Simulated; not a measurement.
**The Hf2NCl2 MXene monolayer under a gate**

Aim: charge, voltage and capacitance of the Hf2NCl2 MXene monolayer in a field-effect set-up.

Calculated with an electronic-structure code; plane-wave DFT, PBEsol-D3(BJ), built-in PAW, in the first sound run; inputs show where later runs differ.

### 1. Starting point

The cell holds 5 atoms: 2 Cl, 2 Hf and 1 N. Its edges and angles: a = 3.217 Å, b = 3.217 Å, c = 43.363 Å, α = 90.0°, β = 90.0°, γ = 120.0°. Vacuum lies along c.

### 2. Relaxation

The starting cell is a guess, so the in-plane lattice and the atoms are relaxed first, with the slab cut off from its images along the normal.

Input file input.yaml:

```yaml
crystal:
  lattice:
    - [3.2175, 0.0, 0.0]
    - [-1.60875, 2.7864367367, 0.0]
    - [0.0, 0.0, 43.3630311288]
  atoms:
    - { symbol: Cl, position: [0.3333333333, 0.6666666667, 0.4289368044] }
    - { symbol: Hf, position: [0.6666666667, 0.3333333333, 0.4707229927], spin: 1.0 }
    - { symbol: "N", position: [0.0, 0.0, 0.5] }
    - { symbol: Hf, position: [0.3333333333, 0.6666666667, 0.5292770073], spin: 1.0 }
    - { symbol: Cl, position: [0.6666666667, 0.3333333333, 0.5710631956] }
  periodic: [true, true, false]
magnetization:
  spin_polarized: true
kpoints:
  mp_grid: { grid: [12, 12, 1] }
hamiltonian:
  xc: pbesol
  dispersion: d3bj
scf:
  occupations: { method: fermi_dirac, width: 0.05 }
  convergence: { dr2_threshold: 1.0e-09 }
relax:
  f_tol: 0.004
  max_steps: 90
  cell: {}
output:
  write_potential: true
  write_density: true
  volumetric_format: npy
```

Started as:

```
> dft run input.yaml --threads 4 --pin off --max-ram 12288MiB --backend cpu --events-out ev --progress --plain --runs-dir out
```

Numbers of over 12 decimals in the logs are rounded to 6 here.

The log of the run:

```text
Warning: relax.cell: scf.convergence.dr2_threshold = 1e-9 eV is looser than the 1.91392266649e-10 eV advised for a relaxation that steers and ends on the stress (1e-10 eV for each atom of the cell: 5, times the square of relax.cell.stress_2d_tol = 0.05 N/m over 16.2 Å (the atoms' height at the walk's start and 5 Å past either face), 3.093e-2 GPa, over a crystal's default 0.05). What an SCF threshold leaves in a stress goes as its square root, and in the free energy as the threshold itself, and one threshold admits the most on a small cell: [figures from the program's tests cut] Set scf.convergence.dr2_threshold to 1.91392266649e-10 eV or tighter. [rest of the remark cut]
Engine: dft, x86_64-unknown-linux-gnu
Pseudopotentials: kind: paw
Pseudopotential: Cl, paw, valence charge 7, recommended cutoff 420 eV (normal), Cl.paw
Pseudopotential: Hf, paw, valence charge 26, recommended cutoff 420 eV (normal), Hf.paw
Pseudopotential: N, paw, valence charge 5, recommended cutoff 420 eV (normal), N.paw
Functional definition: PBEsol
  exchange = pbesol_x
  correlation = pbesol_c
Crystal: 5 atoms, lattice volume = 388.765 Å³
Basis set: ecut = 420 eV, 7717 PW (Γ), exchange–correlation on 48×48×600 points (8 copies of the dense FFT grid, shifted against one another)
Bands: 44, of which v1, the nominal top of the filled ones, is band 36 counted from 1 (35 counted from 0)
Symmetry: 12 space group operations
Space group: P-3m1 (ITA 164), of the structure as read, at distance tolerance 7.3e-5 Å
Magnetic group: BNS 164.85 (UNI 1315), of the structure as read, at distance tolerance 7.3e-5 Å
k-points: 19 of 144
Non-local potential: Cl, projectors of the file, l = 0: 2, l = 1: 2, l = 2: 2
Non-local potential: Hf, projectors of the file, l = 0: 3, l = 1: 2, l = 2: 2, l = 3: 3
Non-local potential: N, projectors of the file, l = 0: 2, l = 1: 2, l = 2: 1
PAW form: soft (Blöchl's): semilocal exchange-correlation on the pseudo side does not see the compensation charge
PAW frozen core: Cl, regenerated for the run's functional, and the local potential with it (the file was generated under x = pbe(κ = 0.804, μ = 0.219515), c = pbe(β = 0.066725))
PAW frozen core: Hf, regenerated for the run's functional, and the local potential with it (the file was generated under x = pbe(κ = 0.804, μ = 0.219515), c = pbe(β = 0.066725))
PAW frozen core: N, regenerated for the run's functional, and the local potential with it (the file was generated under x = pbe(κ = 0.804, μ = 0.219515), c = pbe(β = 0.066725))
PAW one-centre angular grid: Cl, 110 points (default); XC on 64 Gauss nodes
PAW one-centre angular grid: Hf, 590 points (default); XC on 64 Gauss nodes
PAW one-centre angular grid: N, 110 points (default); XC on 64 Gauss nodes
Initial density: superposition of atomic densities (neutral atoms: chi_scale 0, normalization atom)
Starting moments: Σ|m| = 2 μB on 2 of 5 sites
Initial wavefunctions: pseudopotential atomic-orbital guess
Functional: x = pbesol(κ = 0.804, μ = 0.123457), c = pbesol(β = 0.046)
SCF iter   1: F=—  HF=-33708.012611 eV  |F-HF|=—  |Δ(HF+E_count)|=         —  Δρ=2.10e-2 (↑2.10e-2 ↓2.01e-2)  dr2=1.35e1  dr2_m=1.21e-1  M=0.641 μB ∫|m|=0.752 μB  β_m=0.30  ethr=3.10e-3  ⟨swp⟩=16.1  Hψ=11440  notcnv=0  defer=3
Mixer restart at iter 1: flushing history
preconditioner: auto → LDOS  [metal: Δε(μ)=0.059 eV  Ē_g=17.174 eV  σ=0.050 eV  W_gap=0.28  n_scr=28 (ndim 8)  ℏωp=15.4 eV  f_vac=0.780  D(μ)=2.52/eV (n_scr^D=14)]
spin=Collinear: LDOS preconditioning applied to the charge; magnetization (m = ρ↑ − ρ↓) channel mixes plain (no charge-response kernel on spin).
SCF iter   2: F=—  HF=-33706.874278 eV  |F-HF|=—  |Δ(HF+E_count)|=    1.14e0  Δρ=1.58e-2 (↑1.58e-2 ↓1.52e-2)  dr2=7.68e0  dr2_m=8.14e-2  M=0.449 μB ∫|m|=0.580 μB  β_m=0.65  ethr=3.10e-3  ⟨swp⟩=3.0  Hψ=2704  notcnv=0  defer=72
SCF iter   3: F=—  HF=-33705.583926 eV  |F-HF|=—  |Δ(HF+E_count)|=    1.29e0  Δρ=3.14e-3 (↑2.87e-3 ↓3.14e-3)  dr2=9.16e-2  dr2_m=2.60e-3  M=0.073 μB ∫|m|=0.127 μB  β_m=0.68  ethr=3.10e-3  ⟨swp⟩=4.6  Hψ=4159  notcnv=0  defer=67
SCF iter   4: F=—  HF=-33705.586485 eV  |F-HF|=—  |Δ(HF+E_count)|=         —  Δρ=1.17e-3 (↑1.17e-3 ↓8.35e-4)  dr2=1.56e-2  dr2_m=1.16e-3  M=0.030 μB ∫|m|=0.061 μB  β_m=0.68  ethr=1.29e-4  ⟨swp⟩=4.4  Hψ=4922  notcnv=0  defer=63
SCF iter   5: F=—  HF=-33705.585597 eV  |F-HF|=—  |Δ(HF+E_count)|=   8.88e-4  Δρ=4.74e-4 (↑4.74e-4 ↓4.45e-4)  dr2=2.41e-3  dr2_m=2.42e-4  M=0.013 μB ∫|m|=0.028 μB  β_m=0.62  ethr=2.20e-5  ⟨swp⟩=3.2  Hψ=4219  notcnv=0  defer=62
SCF iter   6: F=—  HF=-33705.584860 eV  |F-HF|=—  |Δ(HF+E_count)|=   7.37e-4  Δρ=2.63e-4 (↑2.58e-4 ↓2.63e-4)  dr2=3.62e-4  dr2_m=1.18e-4  M=0.009 μB ∫|m|=0.019 μB  β_m=0.65  ethr=3.39e-6  ⟨swp⟩=3.0  Hψ=3844  notcnv=0  defer=62
SCF iter   7: F=—  HF=-33705.585014 eV  |F-HF|=—  |Δ(HF+E_count)|=   1.53e-4  Δρ=1.07e-4 (↑1.03e-4 ↓1.07e-4)  dr2=4.41e-5  dr2_m=2.60e-5  M=0.004 μB ∫|m|=0.009 μB  β_m=0.75  ethr=5.10e-7  ⟨swp⟩=3.4  Hψ=4161  notcnv=0  defer=62
SCF iter   8: F=—  HF=-33705.585079 eV  |F-HF|=—  |Δ(HF+E_count)|=   6.54e-5  Δρ=3.16e-5 (↑3.16e-5 ↓2.87e-5)  dr2=1.96e-6  dr2_m=2.63e-6  M=0.001 μB ∫|m|=0.003 μB  β_m=0.84  ethr=6.21e-8  ⟨swp⟩=3.0  Hψ=3442  notcnv=0  defer=62
SCF iter   9: F=—  HF=-33705.585085 eV  |F-HF|=—  |Δ(HF+E_count)|=   6.03e-6  Δρ=9.56e-6 (↑7.61e-6 ↓9.56e-6)  dr2=6.60e-7  dr2_m=1.44e-7  M=0.000 μB ∫|m|=0.001 μB  β_m=0.76  ethr=2.75e-9  ⟨swp⟩=4.0  Hψ=4677  notcnv=0  defer=62
SCF iter  10: F=—  HF=-33705.585085 eV  |F-HF|=—  |Δ(HF+E_count)|=   2.06e-8  Δρ=2.00e-6 (↑2.00e-6 ↓1.86e-6)  dr2=2.94e-8  dr2_m=7.85e-9  M=0.000 μB ∫|m|=0.000 μB  β_m=0.73  ethr=9.30e-10  ⟨swp⟩=2.8  Hψ=3469  notcnv=0  defer=62
SCF iter  11: F=—  HF=-33705.585085 eV  |F-HF|=—  |Δ(HF+E_count)|=   7.41e-8  Δρ=6.58e-7 (↑4.84e-7 ↓6.58e-7)  dr2=1.57e-9  dr2_m=6.46e-10  M=0.000 μB ∫|m|=0.000 μB  β_m=0.84  ethr=4.14e-11  ⟨swp⟩=4.0  Hψ=4550  notcnv=0  defer=62
SCF iter  12: F=-33705.585085 eV  HF=-33705.585085 eV  |F-HF|=2.34e-9  |Δ(HF+E_count)|=   2.64e-8  Δρ=1.63e-7 (↑1.63e-7 ↓1.01e-7)  dr2=2.00e-10  dr2_m=1.52e-11  M=0.000 μB ∫|m|=0.000 μB  ethr=1.41e-12  ⟨swp⟩=9.5  Hψ=15555  notcnv=0
WARN: the starting moments were not kept: the SCF closed with an absolute magnetisation of 7.1e-6 μB, where they sum to 2 μB in size (2 sites). That is at most 0.1 of that sum. Measured as dr2_m measures the in/out step, that magnetisation stands 5.3e-12 eV from none, at or under the dr2_threshold of 1.0e-9 eV: it is no larger than a step whose dr2_m would equal this threshold. The system may hold no moment; this SCF [...]
[...]
iter 1 solved again at ethr=3.59e-7 eV; its pass at ethr=3.10e-3 eV (dr2=2.55e-4 eV) is discarded
SCF iter   1: F=—  HF=-33705.793745 eV  |F-HF|=—  |Δ(HF+E_count)|=         —  Δρ=1.49e-6 (↑1.44e-6 ↓1.49e-6)  dr2=1.04e-8  dr2_m=2.66e-11  M=-0.000 μB ∫|m|=0.000 μB  β_m=0.65  ethr=3.59e-7  ⟨swp⟩=6.9  Hψ=19680  notcnv=0
eigensolver tolerance schedule: the retry pair's looser diagonalisation over-reported the residual by 24568.97 of it (diagonalisation noise at an unbounded share of the residual, at the tolerance the schedule requests for it); recorded, not acted on — ethr = c·dr2/N_el stays at c = 1.0e-1
spin=Collinear: Resta preconditioning applied to the charge; magnetization (m = ρ↑ − ρ↓) channel mixes plain (no charge-response kernel on spin).
SCF iter   2: F=—  HF=-33705.793539 eV  |F-HF|=—  |Δ(HF+E_count)|=   2.07e-4  Δρ=9.12e-7 (↑9.12e-7 ↓8.57e-7)  dr2=1.67e-8  dr2_m=9.65e-12  M=-0.000 μB ∫|m|=0.000 μB  β_m=0.30  ethr=1.46e-11  ⟨swp⟩=7.1  Hψ=8495  notcnv=0
SCF iter   3: F=—  HF=-33705.793537 eV  |F-HF|=—  |Δ(HF+E_count)|=   1.50e-6  Δρ=6.17e-7 (↑6.17e-7 ↓6.00e-7)  dr2=2.18e-9  dr2_m=1.08e-11  M=-0.000 μB ∫|m|=0.000 μB  β_m=0.65  ethr=1.46e-11  ⟨swp⟩=2.9  Hψ=2897  notcnv=0
SCF iter   4: F=—  HF=-33705.793541 eV  |F-HF|=—  |Δ(HF+E_count)|=   4.06e-6  Δρ=2.10e-7 (↑2.10e-7 ↓2.10e-7)  dr2=1.06e-9  dr2_m=2.66e-12  M=-0.000 μB ∫|m|=0.000 μB  β_m=0.56  ethr=3.07e-12  ⟨swp⟩=4.5  Hψ=4811  notcnv=0
iter 5 met the thresholds in force, and the SCF goes on: an eigenvalue changes by 0.54 meV, over its tolerance of 0.05 meV (output.eigenvalues, Limitations)
SCF iter   5: F=-33705.793542 eV  HF=-33705.793542 eV  |F-HF|=5.11e-7  |Δ(HF+E_count)|=   4.26e-7  Δρ=1.36e-7 (↑1.20e-7 ↓1.36e-7)  dr2=1.20e-10  dr2_m=1.58e-12  M=-0.000 μB ∫|m|=0.000 μB  β_m=0.53  ethr=1.41e-12  ⟨swp⟩=18.8  Hψ=15971  notcnv=0
iter 6 met the thresholds in force, and the SCF goes on: an eigenvalue changes by 0.88 meV, over its tolerance of 0.05 meV (output.eigenvalues, Limitations)
SCF iter   6: F=-33705.793542 eV  HF=-33705.793542 eV  |F-HF|=1.20e-7  |Δ(HF+E_count)|=   3.91e-7  Δρ=5.79e-8 (↑5.79e-8 ↓5.69e-8)  dr2=4.98e-11  dr2_m=6.72e-13  M=-0.000 μB ∫|m|=0.000 μB  β_m=1.00  ethr=1.00e-12  ⟨swp⟩=10.2  Hψ=11094  notcnv=0
Mixer restart at iter 6: flushing history
SCF iter   7: F=-33705.793542 eV  HF=-33705.793542 eV  |F-HF|=5.38e-10  |Δ(HF+E_count)|=   1.20e-7  Δρ=8.01e-8 (↑7.79e-8 ↓8.01e-8)  dr2=6.76e-10  dr2_m=1.03e-13  M=-0.000 μB ∫|m|=0.000 μB  ethr=1.00e-12  ⟨swp⟩=10.1  Hψ=12606  notcnv=0
the starting moments were not kept: the SCF closed with an absolute magnetisation of 8.7e-7 μB, where they sum to 2 μB in size (2 sites). That is at most 0.1 of that sum. Measured as dr2_m measures the in/out step, that magnetisation stands 6.3e-14 eV from none, at or under the dr2_threshold of 1.0e-9 eV: it is no larger than a step whose dr2_m would equal this threshold.
SCF 9 converged in 7 iterations: F = -33705.793542 eV  dr2 = 6.76e-10
relax step   9: F+E_penalty+E_count = -33705.79354204 eV  Δ(F+E_penalty+E_count) = -1.057e-4 eV  max|allowed force component| = 3.666e-4 eV/Å  Δτ_max = 0.0000 Å  P = +0.012 N/m  Ω = 416.151 Å³  fix = [c, alpha, beta]  reactions: c +0.000 N/m  stress off target by 1.19e-2 N/m on what of the cell is left free  SCF on the basis re-selected at this cell (its energy is not comparable with the rows above)  (7 SCF iters)
basis re-selected at this cell: Δ(F+E_penalty+E_count) = -1.057e-4 eV, ΔP = +0.000 N/m vs the last step (what re-selecting the basis moved, of the pressure what is left beyond the Pulay correction that the steps carried, after the strain that the cell walked since its last selection, with what the two solves' SCF thresholds leave and, on support functions, any second-order correction that the steps lacked; it is no m [...]
WARN: The output density's exchange-correlation potential varies sharply where the density is thin. Do not read a vacuum level from v_tot or v_xc, or from such a field of the output density. On a cell that repeats whose density bears no net charge and no dipole along the vacuum's axis use v_es (v_loc + v_h of the components); under efield.dipole_correction with no amplitude use v_es + v_field, which holds any externa [...]
SCF converged after 7 iterations
an eigenvalue changed by more than its tolerance at an iteration that met the thresholds in force, so the SCF went on 2 times, its first undamped step at iteration 6: the last check found none over its tolerance
Magnetization: -0.0000 μB (35.5000 up, 35.5000 down)
Absolute magnetization: 0.0000 μB (∫|ρ↑−ρ↓|, with the PAW one-centre terms)
Spin contamination: 0.0000 ħ² per cell (⟨S²⟩ above its minimum at these occupations)
Per-site moments (μB) at R_I (Å): [(-1.0021085337038674e-8, 1.072589), (-1.135541463044377e-7, 0.915230), (1.1439324701686703e-7, 0.915230), (-1.135541463005034e-7, 0.915230), (-1.0021085469698394e-8, 1.072589)]
Free energy (F): -33705.793542 eV
Harris-Foulkes:  -33705.793542 eV  (|F-HF|=5.38e-10)
Internal energy: -33705.778034 eV  (E = F + TS)
E sigma→0 (E₀):  -33705.785788 eV
Entropy (-TS):   -0.015508 eV (-3.102 meV/atom)
Fermi energy:    -3.389796 eV
--- Per-component energies (eV) ---
  E_band       = -1448.443199
  E_kinetic    = 1309.322556
  E_local      = -436608.813138  (includes V_loc(G=0)·N_el)
  E_nonlocal   = -2373.542194
  E_hartree    = 217125.862435
  E_xc         = -870.157181
  E_vxc        = -855.541420  (∫ρ·V_xc dr)
  E_paw        = -15019.667079  (= ΣΔE_a)
  E_vpaw       = 2828.415876  (= ΣTr[D̂ρ^β])
  E_aug_tail   = 0.000276  (compensation charges beyond the density's cutoff)
  E_ewald      = 202729.726308
  E_disp       = -1.197165  (pairwise vdW)
  E_core_change = 2.687146  (= ΣΔE_core)
  E_smearing   = -0.015508  (= −TS)
  E_closure    = -0.000000  (closes the sum)
  Σ components = -33705.793542   (vs F -33705.793542, Δ=0.00e0)
--- Forces (eV/Å), atoms counted from 1 ---
  atom   1  Cl     0.00000000     0.00000000     0.00023314
  atom   2  Hf    -0.00000000    -0.00000000    -0.00036659
  atom   3  N      0.00000000     0.00000000     0.00000000
  atom   4  Hf     0.00000000     0.00000000     0.00036659
  atom   5  Cl    -0.00000000    -0.00000000    -0.00023314
  max |Σ_I F_I| component: 2.89e-17 eV/Å
--- 2D stress c σ (N/m, compression-positive) ---
        0.011861       0.000000       0.000000
        0.000000       0.011861       0.000000
        0.000000       0.000000       0.000000
  P = ½ c Tr σ = 0.0119 N/m
--- Band table (eV; the first three rows and the last of 38) ---
  k-point 0 ↑: bands = [... 32 lower, -7.5805, -7.5805, -4.0889, -4.0889, -2.9770, -2.5753, -2.2469, -1.1023, ... 4 higher]
  k-point 1 ↑: bands = [... 32 lower, -7.9842, -7.6931, -4.3869, -3.9177, -2.9587, -2.2706, -2.0394, -1.2116, ... 4 higher]
  k-point 2 ↑: bands = [... 32 lower, -8.3527, -7.9354, -4.9832, -3.4548, -2.9684, -2.0798, -1.6416, -0.9940, ... 4 higher]
  k-point 18 ↓: bands = [... 32 lower, -9.3796, -8.8986, -3.5594, -3.5594, -3.4227, -0.9711, -0.0787, -0.0787, ... 4 higher]
  the weakly bound empty levels are not read free of the cell's end (no_gap_told)
--- Relaxed structure (7 steps of the walk, 7 accepted, 2 SCFs on fresh bases) ---
  F+E_penalty+E_count = -33705.79354204 eV   max|allowed force component| = 3.666e-4 eV/Å   (the final SCF, on the basis selected at the relaxed cell)
  cell:  # Å, volume = 416.1507 Å³
    - [3.328896, 0.0, 0.0]
    - [-1.664448, 2.882908, 0.0]
    - [0.0, 0.0, 43.3630311288]
  atoms:
    - { symbol: Cl, position: [0.333333, 0.666667, 0.434046] }
    - { symbol: Hf, position: [0.666667, 0.333333, 0.474435] }
    - { symbol: N, position: [0, 0, 0.500000] }
    - { symbol: Hf, position: [0.333333, 0.666667, 0.525565] }
    - { symbol: Cl, position: [0.666667, 0.333333, 0.565954] }
```

Elapsed: 3.2 min, on 4 threads of Intel Xeon Platinum 8259CL at 2.50GHz (Skylake/Cascade Lake), shared host; peak memory 1.3 GiB.

The steps of the relaxation:

| step | energy less that of the first step (eV) | largest force component (eV/Å) | volume (Å³) |
| --- | --- | --- | --- |
| 1 | 0.0000 | 1.4268 | 388.77 |
| 2 | -0.1403 | 1.1016 | 404.25 |
| 3 | -0.1966 | 0.2009 | 411.65 |
| 4 | -0.1988 | 0.0556 | 416.97 |
| 5 | -0.1994 | 0.0765 | 416.18 |
| 6 | -0.2001 | 0.0021 | 415.62 |
| 7* | -0.2084 | 0.0048 | 415.62 |
| 8 | -0.2084 | 0.0004 | 416.15 |
| 9* | -0.2085 | 0.0004 | 416.15 |

Relaxation steps marked * repeat the geometry before them on a plane-wave basis chosen anew for their cell, so energy and pressure can jump there.

The run keeps the 12 symmetry operations that it works with, so distortions that break them were not tested.

| cell as run | before | after | change |
| --- | --- | --- | --- |
| a (Å) | 3.217 | 3.329 | +3.5 % |
| b (Å) | 3.217 | 3.329 | +3.5 % |

The atoms that moved most (Å, along periodic axes as changes of fractional coordinates times the final cell, across vacuum about the mean position):

| atom | dx | dy | dz | length |
| --- | --- | --- | --- | --- |
| Cl5 | 0.000 | 0.000 | -0.222 | 0.222 |
| Cl1 | 0.000 | 0.000 | 0.222 | 0.222 |
| Hf4 | 0.000 | 0.000 | -0.161 | 0.161 |
| Hf2 | 0.000 | 0.000 | 0.161 | 0.161 |

The relaxed structure:

```xyz
5
Lattice="3.3289 0.0000 0.0000 -1.6644 2.8829 0.0000 0.0000 0.0000 43.3630" Properties=species:S:1:pos:R:3
Cl    0.0000    1.9219   18.8216
Hf    1.6644    0.9610   20.5729
N     0.0000    0.0000   21.6815
Hf    0.0000    1.9219   22.7901
Cl    1.6644    0.9610   24.5415
```

Numbers from this step:

| Property | Result |
| --- | --- |
| energy at zero smearing | -33705.7858 eV |

The lattice constant a goes from 3.217 to 3.329 Å.

(Continued in part 2 of 3.)

[Logs are printed without paths, hosts, clocks, repeated set-up lines and the standing remarks that a program may print on its own settings, such as how far it seeks lower states.]

[Hosts, paths, dates, database ids (printed as entryN), source tags and the programs' standing remarks are cut or masked in the printed files.]

[Maps of the electrostatic potential energy from the program leave out the sawtooth potential of an applied field or a dipole correction, so their vacuum need not be flat; planar profiles and work functions include it.]
